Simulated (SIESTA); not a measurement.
Band structure of Ga₃Pt₅ (P1, 8 atoms in the cell).

```yaml
crystal:
  lattice:
    - [3.75486, -4.00276, 0.00000]
    - [3.75486, 4.00276, 0.00000]
    - [0.00000, 0.00000, 3.96456]
  atoms:
    - { symbol: Ga, position: [0.98704, 0.99622, 0.01277] }
    - { symbol: Ga, position: [0.73972, 0.29906, 0.48880] }
    - { symbol: Ga, position: [0.27356, 0.69305, 0.49495] }
    - { symbol: Pt, position: [0.51609, 0.53226, 0.04047] }
    - { symbol: Pt, position: [0.98337, 0.50062, 0.97066] }
    - { symbol: Pt, position: [0.49787, 0.01021, 0.98188] }
    - { symbol: Pt, position: [0.20342, 0.19219, 0.50834] }
    - { symbol: Pt, position: [0.79893, 0.77640, 0.50213] }
```

Level of theory: GGA PBEsol, numerical atomic orbitals DZP, PseudoDojo PBEsol standard norm-conserving potentials (rewritten from UPF to PSML) (SIESTA).

Settings: XC.functional = GGA; XC.authors = PBEsol; potentials = PseudoDojo PBEsol standard; PAO.BasisSize = DZP; PAO.EnergyShift = 0.01 Ry; MeshCutoff = 300 Ry; kgrid.MonkhorstPack = 3 3 4; OccupationFunction = FD; ElectronicTemperature = 0.05 eV; MaxSCFIterations = 150; SCF.Mixer.Method = Broyden; SCF.Mixer.Weight = 0.1; SCF.Mixer.History = 6; SCF.DM.Tolerance = 1.0E-05.

The starting cell comes from a database of computed structures (which also holds hypothetical and non-ambient phases and stackings), without a prior relaxation at this level. Its atoms were displaced at random from the sites of space group no. 65. Spin-orbit coupling is off. Spin polarisation is off. Values carry the incompleteness of an atom-centred basis.

Levels in eV from the Fermi level, bands 61 to 66:
```csv
point,61,62,63,64,65,66
Γ,-1.49,-1.34,-1.08,-0.80,-0.30,0.35
X,-1.90,-1.57,-1.23,-0.24,1.44,2.62
S,-1.58,-1.38,-1.21,-0.87,-0.42,1.05
R,-2.02,-1.97,-1.89,-0.95,0.81,1.13
A,-2.00,-1.93,-1.83,-1.29,-0.20,0.00
Z,-1.95,-1.85,-1.79,-1.39,-0.85,-0.15
Y,-1.91,-1.57,-1.23,-0.24,1.43,2.63
X1,-1.90,-1.57,-1.23,-0.24,1.44,2.62
A1,-2.00,-1.93,-1.83,-1.29,-0.20,0.00
T,-2.00,-1.94,-1.83,-1.27,-0.24,-0.03
```

Bands cross the Fermi level along this path, so the cell is metallic at this level.

Higher empty bands are left out: an atom-centred basis made for the valence describes them poorly.
